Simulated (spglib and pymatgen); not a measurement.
```cif
data_Na4O20Sm4Ti6
_chemical_formula_sum 'Na4 Sm4 Ti6 O20'
_space_group_name_H-M_alt 'I4/mmm'
_space_group_IT_number 139
_space_group_name_Hall '-I 4 2'
_cell_length_a 3.83675
_cell_length_b 3.83675
_cell_length_c 28.69797
_cell_angle_alpha 90.000
_cell_angle_beta 90.000
_cell_angle_gamma 90.000
loop_
_atom_site_label
_atom_site_type_symbol
_atom_site_symmetry_multiplicity
_atom_site_Wyckoff_symbol
_atom_site_fract_x
_atom_site_fract_y
_atom_site_fract_z
_atom_site_occupancy
Na1 Na 4 e 0.00000 0.00000 0.28780 1
Sm1 Sm 4 e 0.00000 0.00000 0.42460 1
Ti1 Ti 4 e 0.00000 0.00000 0.14600 1
Ti2 Ti 2 a 0.00000 0.00000 0.00000 1
O1 O 8 g 0.00000 0.50000 0.13080 1
O2 O 4 e 0.00000 0.00000 0.20760 1
O3 O 4 c 0.00000 0.50000 0.00000 1
O4 O 4 e 0.00000 0.00000 0.06740 1
```

Problem. Compute the powder pattern for Fe Kα radiation (λ = 1.93735 Å).

Solution. Simulated powder pattern, Fe Kα, λ = 1.93735 Å (kinematic, ideal powder, no thermal factors, no anomalous dispersion; the 30 strongest lines at most, above 1 %, up to 2θ = 90°):

```json
[
 {"2θ (°)": "7.74", "I/Imax (%)": "100", "hkl": "(002)"},
 {"2θ (°)": "15.52", "I/Imax (%)": "12", "hkl": "(004)"},
 {"2θ (°)": "23.37", "I/Imax (%)": "6.3", "hkl": "(006)"},
 {"2θ (°)": "29.51", "I/Imax (%)": "10", "hkl": "(101)"},
 {"2θ (°)": "31.33", "I/Imax (%)": "1.6", "hkl": "(008)"},
 {"2θ (°)": "31.57", "I/Imax (%)": "2.7", "hkl": "(103)"},
 {"2θ (°)": "35.36", "I/Imax (%)": "20", "hkl": "(105)"},
 {"2θ (°)": "40.46", "I/Imax (%)": "52", "hkl": "(107)"},
 {"2θ (°)": "41.84", "I/Imax (%)": "28", "hkl": "(110)"},
 {"2θ (°)": "42.62", "I/Imax (%)": "3.6", "hkl": "(112)"},
 {"2θ (°)": "46.53", "I/Imax (%)": "1.8", "hkl": "(109)"},
 {"2θ (°)": "47.79", "I/Imax (%)": "1.9", "hkl": "(0 0 12)"},
 {"2θ (°)": "48.47", "I/Imax (%)": "11", "hkl": "(116)"},
 {"2θ (°)": "53.19", "I/Imax (%)": "12", "hkl": "(118)"},
 {"2θ (°)": "53.36", "I/Imax (%)": "3.2", "hkl": "(1 0 11)"},
 {"2θ (°)": "56.40", "I/Imax (%)": "9.8", "hkl": "(0 0 14)"},
 {"2θ (°)": "60.66", "I/Imax (%)": "19", "hkl": "(200)"},
 {"2θ (°)": "60.83", "I/Imax (%)": "2.7", "hkl": "(1 0 13)"},
 {"2θ (°)": "61.25", "I/Imax (%)": "2.8", "hkl": "(202)"},
 {"2θ (°)": "63.03", "I/Imax (%)": "1.2", "hkl": "(204)"},
 {"2θ (°)": "65.36", "I/Imax (%)": "4.9", "hkl": "(1 1 12)"},
 {"2θ (°)": "65.92", "I/Imax (%)": "2.0", "hkl": "(206)"},
 {"2θ (°)": "68.88", "I/Imax (%)": "2.8", "hkl": "(211)"},
 {"2θ (°)": "72.21", "I/Imax (%)": "5.4", "hkl": "(215)"},
 {"2θ (°)": "72.64", "I/Imax (%)": "12", "hkl": "(1 1 14)"},
 {"2θ (°)": "75.47", "I/Imax (%)": "18", "hkl": "(217)"},
 {"2θ (°)": "80.68", "I/Imax (%)": "2.0", "hkl": "(2 0 12)"},
 {"2θ (°)": "85.02", "I/Imax (%)": "1.8", "hkl": "(2 1 11)"},
 {"2θ (°)": "87.14", "I/Imax (%)": "3.5", "hkl": "(1 0 19)"},
 {"2θ (°)": "87.51", "I/Imax (%)": "11", "hkl": "(2 0 14)"}
]
```

Structure: Materials Project mp-15155, relaxed with DFT. By spglib and pymatgen, symprec 0.01 Å.
